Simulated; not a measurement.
## Ti2NOF MXene monolayer in a perpendicular field

Wanted: the out-of-plane response of the Ti2NOF MXene monolayer. A positive field points along +c.

Method: plane-wave DFT, PBE-D3(BJ), built-in PAW.

Most raw output is cut from this account.

## 1. The starting structure

The cell holds 5 atoms: 1 F, 2 Ti, 1 N and 1 O. Its edges and angles: a = 3.029 Å, b = 3.029 Å, c = 40.044 Å, α = 90.0°, β = 90.0°, γ = 120.0°. Vacuum lies along c.

## 2. Relaxation

The starting cell is a guess, so the in-plane lattice and the atoms are relaxed first, with the slab cut off from its images along the normal.

The input, input.yaml:

```yaml
crystal:
  lattice:
    - [3.02874, 0.0, 0.0]
    - [-1.51437, 2.6229657815, 0.0]
    - [0.0, 0.0, 40.0441138032]
  atoms:
    - { symbol: F, position: [0.3333333333, 0.6666666667, 0.4432611516] }
    - { symbol: Ti, position: [0.6666666667, 0.3333333333, 0.4680121807], spin: 1.0 }
    - { symbol: "N", position: [0.0, 0.0, 0.4978557706] }
    - { symbol: Ti, position: [0.3333333333, 0.6666666667, 0.5276993605], spin: 1.0 }
    - { symbol: O, position: [0.6666666667, 0.3333333333, 0.5567388484] }
  periodic: [true, true, false]
magnetization:
  spin_polarized: true
kpoints:
  mp_grid: { grid: [12, 12, 1] }
hamiltonian:
  xc: pbe
  dispersion: d3bj
scf:
  occupations: { method: fermi_dirac, width: 0.05 }
  convergence: { dr2_threshold: 1.0e-09 }
relax:
  f_tol: 0.004
  max_steps: 90
  cell: {}
output:
  write_potential: true
  write_density: true
  volumetric_format: npy
```

On the command line:

```sh
$ dft run input.yaml --threads 2 --pin off --max-ram 3072MiB --backend cpu --events-out ev --progress --plain --runs-dir out
```

Elapsed: 99 s, on 2 threads of Intel Xeon 6975P-C (Granite Rapids), shared host; peak memory 0.79 GiB.

The steps of the relaxation:

```
step  energy less that of the first step (eV)  largest force component (eV/Å)  volume (Å³)
   1                                   0.0000                          3.7551       318.12
   2                                  -0.7708                          1.4108       313.13
   3                                  -0.8553                          0.3190       304.16
   4                                  -0.8618                          0.0680       307.69
   5                                  -0.8619                          0.0235       307.97
   6                                  -0.8619                          0.0041       307.94
   7                                  -0.8619                          0.0003       307.94
  8*                                  -0.8565                          0.0009       307.94
   9                                  -0.8568                          0.0006       307.63
 10*                                  -0.8565                          0.0006       307.63
```

Relaxation steps marked * repeat the geometry before them on a plane-wave basis chosen anew for their cell, so energy and pressure can jump there.

The run keeps the 6 symmetry operations that it works with, so distortions that break them were not tested.

```
cell as run  before  after  change
      a (Å)   3.029  2.978  -1.7 %
      b (Å)   3.029  2.978  -1.7 %
```

The atoms that moved most (Å, along periodic axes as changes of fractional coordinates times the final cell, across vacuum about the mean position):

```
atom     dx     dy      dz  length
  F1  0.000  0.000  -0.174   0.174
 Ti4  0.000  0.000   0.113   0.113
 Ti2  0.000  0.000   0.111   0.111
  O5  0.000  0.000  -0.095   0.095
  N3  0.000  0.000   0.045   0.045
```

The relaxed structure:

```cif
data_structure
_symmetry_space_group_name_H-M 'P 1'
_symmetry_Int_Tables_number 1
_cell_length_a 2.9784
_cell_length_b 2.9784
_cell_length_c 40.0441
_cell_angle_alpha 90.000
_cell_angle_beta 90.000
_cell_angle_gamma 120.000
_cell_volume 307.63
loop_
_atom_site_label
_atom_site_type_symbol
_atom_site_fract_x
_atom_site_fract_y
_atom_site_fract_z
_atom_site_occupancy
F1 F 0.33333 0.66667 0.43892 1
Ti2 Ti 0.66667 0.33333 0.47079 1
N3 N 0.00000 0.00000 0.49897 1
Ti4 Ti 0.33333 0.66667 0.53053 1
O5 O 0.66667 0.33333 0.55436 1
```

Numbers from this step:

```yaml
energy_at_zero_smearing: -6767.1418 eV
```

The lattice constant a goes from 3.029 to 2.978 Å.

## 3. Single point, field 0

A sawtooth potential applies the field, turning back in the middle of the vacuum. With the dipole correction the typed value is the field outside the slab. The induced dipole is small, so the SCF threshold is tight.

The cell differs from the one that the last finished run ended in (c 40.044 → 22.623 Å).

The input, input.yaml:

```yaml
crystal:
  lattice:
    - [2.9783659288, 0.0, 0.0]
    - [-1.4891829644, 2.5793405561, 0.0]
    - [0.0, 0.0, 22.6227083035]
  atoms:
    - { symbol: F, position: [0.3333333333, 0.6666666667, 0.3978303517] }
    - { symbol: Ti, position: [0.6666666667, 0.3333333333, 0.4542566143] }
    - { symbol: "N", position: [0.0, 0.0, 0.504137706] }
    - { symbol: Ti, position: [0.3333333333, 0.6666666667, 0.5599901543] }
    - { symbol: O, position: [0.6666666667, 0.3333333333, 0.6021696483] }
kpoints:
  mp_grid: { grid: [18, 18, 1] }
  band_path:
    path: [[0, 0, 0], [0.5, 0, 0], [0.33333333, 0.33333333, 0], [0, 0, 0]]
    npoints: 16
hamiltonian:
  xc: pbe
  dispersion: d3bj
scf:
  occupations: { method: fermi_dirac, width: 0.02585 }
  convergence: { dr2_threshold: 1.0e-10 }
efield:
  axis: 3
  dipole_correction: true
  ramp_position: 0.97
  ramp_width: 0.06
  amplitude: 0
output:
  dos: { projected: true, e_range: [-6, 5] }
  write_potential: true
  write_density: true
  volumetric_format: npy
  elf: true
```

Run time: 8.8 s. Hardware: 2 threads; peak memory 0.55 GiB; 17 s of CPU time.

Numbers from this step:

```yaml
energy_at_zero_smearing: -6767.1479 eV
work_function_upper_face: 6.030 eV
work_function_lower_face: 4.523 eV
dipole_along_the_normal: -0.06397 e·Å
step_between_the_vacuum_levels: 1.507 eV
```

Running mean over a fixed 2.7 Å (it still follows the layers) of the planar mean; the ramp of the sawtooth is left out. Table of electron's electrostatic potential energy less the Fermi level by z:

```
z (Å)  electron's electrostatic potential energy less the Fermi level (eV)
  3.0                                                                 4.52
  3.5                                                                 4.52
  4.0                                                                 4.52
  4.5                                                                 4.52
  5.0                                                                 4.52
  5.5                                                                 4.52
  6.0                                                                 4.52
  6.5                                                                 4.50
  7.0                                                                 4.36
  7.5                                                                 3.25
  8.0                                                                 1.10
  8.5                                                                -1.36
  9.0                                                                -4.63
  9.5                                                                -7.69
 10.0                                                                -9.88
 10.5                                                                -10.6
 11.0                                                                -10.9
 11.5                                                                -11.2
 12.0                                                                -11.0
 12.5                                                                -10.6
 13.0                                                                -8.75
 13.5                                                                -6.17
 14.0                                                                -2.83
 14.5                                                                0.696
 15.0                                                                 3.82
 15.5                                                                 5.60
 16.0                                                                 5.97
 16.5                                                                 6.02
 17.0                                                                 6.03
 17.5                                                                 6.03
 18.0                                                                 6.03
 18.5                                                                 6.03
 19.0                                                                 6.03
 19.5                                                                 6.03
```

The density of states has structure finer than the step of the table below, so its rows give means over 0.25 eV, whole bins alone (the curve runs from -6 to 1.61 eV). Peaks (eV: height): -5.780: 19.1, -5.280: 9.46, -5.170: 11.7, -4.040: 14.0, -3.660: 16.3, 1.140: 7.74, 1.310: 14.9.

Table of density of states by energy, zero at the Fermi level; means over each step:

```
energy (eV)  density of states (states/eV a cell)
      -5.75                                  7.05
      -5.50                                  2.49
      -5.25                                  6.98
      -5.00                                  3.18
      -4.75                                  3.07
      -4.50                                 0.572
      -4.25                                  1.34
      -4.00                                  6.11
      -3.75                                  6.13
      -3.50                                  2.63
      -3.25                                  1.69
      -3.00                                     0
      -2.75                                     0
      -2.50                                     0
      -2.25                                     0
      -2.00                                     0
      -1.75                                     0
      -1.50                                     0
      -1.25                                     0
      -1.00                                  1.37
      -0.75                                  1.79
      -0.50                                  2.04
      -0.25                                  2.03
       0.00                                  2.06
       0.25                                  1.64
       0.50                                  2.24
       0.75                                  1.96
       1.00                                  2.19
       1.25                                  7.31
```

Projected DOS per atom over height of the atomic layer and energy from the Fermi level. Layers: F Ti N Ti O from below.

Values in states/eV, 22 rows by 5 columns, each cell a mean:
```
0.11 3.11 0.24 3.18 0.20
0.07 2.03 0.15 2.01 0.11
0.08 1.21 0.07 0.45 0.03
0.08 1.30 0.09 0.48 0.08
0.07 1.21 0.07 0.61 0.08
0.08 1.12 0.08 0.55 0.11
0.06 1.03 0.09 0.44 0.20
0.03 0.76 0.09 0.28 0.26
0.00 0.00 0.00 0.00 0.00
0.00 0.00 0.00 0.00 0.00
0.00 0.00 0.00 0.00 0.00
0.00 0.00 0.00 0.00 0.00
0.00 0.00 0.00 0.00 0.00
0.00 0.00 0.00 0.00 0.01
0.09 0.26 0.63 0.19 1.35
0.09 0.34 1.05 0.46 2.87
0.04 0.21 0.58 0.57 3.08
0.03 0.07 0.18 0.08 0.18
0.15 0.30 0.81 0.41 1.00
0.20 0.48 2.09 1.43 1.68
0.07 0.21 0.99 0.59 0.68
0.56 0.34 2.17 1.06 1.51
```
Columns: height of the atomic layer (Å) from 9 to 13.6 (not evenly spaced); rows upwards: energy from the Fermi level (eV) from -5.96 to 1.6.

Electronic bands along the path, in eV, zero at the Fermi level:

```
  point  band 18  band 19  band 20  band 21  band 22  band 23  band 24  band 25
      Γ    -3.71    -3.33    -3.33    -0.05    -0.05     0.41     1.16     1.16
halfway    -4.78    -3.84    -3.46    -0.72     0.70     0.72     1.29     1.63
      M    -4.61    -4.10    -3.84    -1.07     1.11     1.72     1.93     2.11
halfway    -5.07    -4.15    -3.65    -0.57     1.20     1.22     1.70     1.96
      K    -5.28    -4.08    -3.71     0.38     0.61     0.98     1.54     1.80
halfway    -5.02    -4.03    -3.43    -0.27    -0.10     1.34     1.54     1.59
      Γ    -3.71    -3.33    -3.33    -0.05    -0.05     0.41     1.16     1.16
```

Electrostatic potential energy in the ca plane at fractional y = 0.333, with atoms of Ti and O within 0.2 Å of it. With pseudopotentials it is smooth inside the atoms' cores, unlike the true potential.

Ten even steps from '0' (-38 eV) to '9' (6 eV), each cell a mean:
```
99999999999999999874224788777668999999999999
99999999999999999851001588886002899999999999
99999999999999999840000478884001899999999999
99999999999999999852001588886113999999999999
99999999999999999875335788777778999999999999
99999999999999999987777887655789999999999999
99999999999999999988888877545789999999999999
99999999999999999887667887656789999999999999
```
Columns run along c (16.0 Å, from fractional 0.13 to 0.83 of the cell; values clipped at the 3rd and 97th percentile), rows up along a (3.0 Å). Atoms in or near the plane, at fractional coordinates: Ti at (0.45, 0.67), O at (0.60, 0.67).

ELF in the ca plane at fractional y = 0.333, with atoms of Ti and O within 0.2 Å of it. It is the smooth field of the valence electrons, not physical close to the nuclei.

Ten even steps from '0' (0.00) to '9' (0.82), each cell a mean:
```
00000000000000011112552243114899741000000000
00000000000000000026556212148889962000000000
00000000000000000037217311159659973100000000
00000000000000000026666222138989962000000000
00000000000000012212442343113788631000000000
00000000000000135641114774111133200000000000
00000000000000247752126884122000000000000000
00000000000000135631113674111244210000000000
```
Columns run along c (16.0 Å, from fractional 0.13 to 0.83 of the cell), rows up along a (3.0 Å). Atoms in or near the plane, at fractional coordinates: Ti at (0.45, 0.67), O at (0.60, 0.67).

Valence density in the ca plane at fractional y = 0.333, with atoms of Ti and O within 0.2 Å of it. It is the smooth field of the valence electrons, not physical close to the nuclei.

Ten steps, logarithmic in the rise over the least value, from '0' (0.00 × 1e0 e/Å³) to '9' (9.65 × 1e0 e/Å³), each cell a mean:
```
00000000000000000001123665332223555310000000
00000000000000000000126898522224787520000000
00000000000000000000127999622225898520000000
00000000000000000000125898522224687420000000
00000000000000000001223565332223454210000000
00000000000000000012332223343333322100000000
00000000000000000012332223444344311000000000
00000000000000000012232233333333332100000000
```
Columns run along c (16.0 Å, from fractional 0.07 to 0.78 of the cell), rows up along a (3.0 Å). Atoms in or near the plane, at fractional coordinates: Ti at (0.45, 0.67), O at (0.60, 0.67).

The work function of the upper face is 6.03 eV.

## 4. Atoms held, field 0.1 V/Å

Changes to input.yaml since step 3:

```diff
@@ -27,5 +27,4 @@
   ramp_width: 0.06
-  amplitude: 0
+  amplitude: 0.1
 output:
-  dos: { projected: true, e_range: [-6, 5] }
   write_potential: true
@@ -33,2 +32 @@
   volumetric_format: npy
-  elf: true
```

The job ended after 9.6 s (2 threads; peak memory 0.53 GiB).

The dipole is -0.0415 e·Å, 0.0225 e·Å from its value without field.

## 5. Atoms held, field -0.1 V/Å

Changes to input.yaml since step 4:

```diff
@@ -27,3 +27,3 @@
   ramp_width: 0.06
-  amplitude: 0.1
+  amplitude: -0.1
 output:
```

Wall time 9.7 s (2 threads); peak memory 0.54 GiB.

The dipole is -0.0864 e·Å, -0.0225 e·Å from its value without field.

## 6. Response, atoms held

This step: plane-wave DFT, PBE-D3(BJ), built-in PAW; response to a field along the normal, atoms held.

The dipoles give the slope, and the difference of two potentials shows where the field is screened.

Numbers from this step:

| Quantity | Value |
| --- | --- |
| equivalent conductor thickness p/(ε₀AE) | 5.291 Å |
| distance between the outer atoms | 4.623 Å |

The dipole of the cell by applied field:

```
applied field (V/Å)  dipole of the cell (e·Å)
            -0.1000                   -0.0864
             0.0000                   -0.0640
             0.1000                   -0.0415
```

Local field over the applied field, running mean. From the potentials at -0.1 and 0.1 V/Å; running mean over 2.5 Å. Local field over applied field against z:

```
z (Å)  local field over applied field
  4.5                           1.000
  5.0                           1.000
  5.5                           0.999
  6.0                           0.996
  6.5                           0.986
  7.0                           0.951
  7.5                           0.865
  8.0                           0.739
  8.5                           0.593
  9.0                           0.444
  9.5                           0.292
 10.0                           0.178
 10.5                           0.103
 11.0                          0.0546
 11.5                          0.0238
 12.0                          0.0251
 12.5                          0.0616
 13.0                           0.139
 13.5                           0.272
 14.0                           0.439
 14.5                           0.618
 15.0                           0.780
 15.5                           0.904
 16.0                           0.968
 16.5                           0.991
 17.0                           0.997
 17.5                           0.999
 18.0                           1.000
 18.5                           1.000
```

Electrons, planar mean, per unit field. Table of induced electron density by z:

z (Å), induced electron density (e/Å³ per V/Å) and a bar from the least value:
```
     4.10    0.00000 ################
     4.52    0.00000 ################
     4.95    0.00000 ################
     5.23    0.00000 ################
     5.66    0.00000 ################
     6.08    0.00002 ################
     6.50    0.00005 ################
     6.79    0.00011 ################
     7.21    0.00033 #################
     7.64    0.00095 ####################
     8.06    0.00234 ##########################
     8.34    0.00340 ##############################
     8.77    0.00183 ########################
     9.19    0.00184 ########################
     9.61    0.00003 ################
     9.90    0.00072 ###################
    10.32    0.00205 ########################
    10.75    0.00056 ##################
    11.17    0.00010 ################
    11.45   -0.00008 ################
    11.88   -0.00049 ##############
    12.30   -0.00028 ###############
    12.73   -0.00015 ###############
    13.01   -0.00034 ###############
    13.43   -0.00191 ########
    13.86   -0.00220 #######
    14.28   -0.00387 
    14.56   -0.00299 ####
    14.99   -0.00139 ##########
    15.41   -0.00054 ##############
    15.84   -0.00019 ###############
    16.12   -0.00009 ################
    16.54   -0.00003 ################
    16.97   -0.00001 ################
    17.39    0.00000 ################
    17.67    0.00000 ################
    18.10    0.00000 ################
    18.52    0.00000 ################
```

By hand: between -0.1 and 0.1 V/Å the dipole changes by 0.04493 e·Å, a slope of 0.2246 e·Å²/V. A perfect conductor of thickness t has p = ε₀AEt, so t = 180.95 × 0.2246 / 7.682 = 5.29 Å (e/ε₀ = 180.95 V·Å, A in Å²).

The induced dipole is that of a conductor 5.29 Å thick.

## 7. Summary of results

- gap without field: none
- work function, upper face: 6.03 eV
- step between the vacuum levels: 1.51 eV
- equivalent conductor thickness, atoms held: 5.29 Å

In words: The induced dipole equals that of a perfect conductor 5.29 Å thick, while the outer atoms lie 4.62 Å apart. The two faces differ: the vacuum level above lies 1.51 eV higher than the one below. There is no gap over 0.03 eV, with or without the field. The first relaxation ran with spin and lost its moment, and the later runs have none; other magnetic states were not tried. The MXene's terminations sit over the metal atoms of its far layer; the site over carbon or nitrogen, which some compounds prefer, was not run.

[Logs are printed without paths, hosts, clocks, repeated set-up lines and the standing remarks that a program may print on its own settings, such as how far it seeks lower states.]

[Hosts, paths, dates, database ids (printed as entryN), source tags and the programs' standing remarks are cut or masked in the printed files.]

[Maps of the electrostatic potential energy from the program leave out the sawtooth potential of an applied field or a dipole correction, so their vacuum need not be flat; planar profiles and work functions include it.]

[The density of states shown here was stored with 400 of the rows of the run's finer table, so its peaks can read low, often by over a quarter, or be missed, and its means over a window can be off by a tenth or more.]
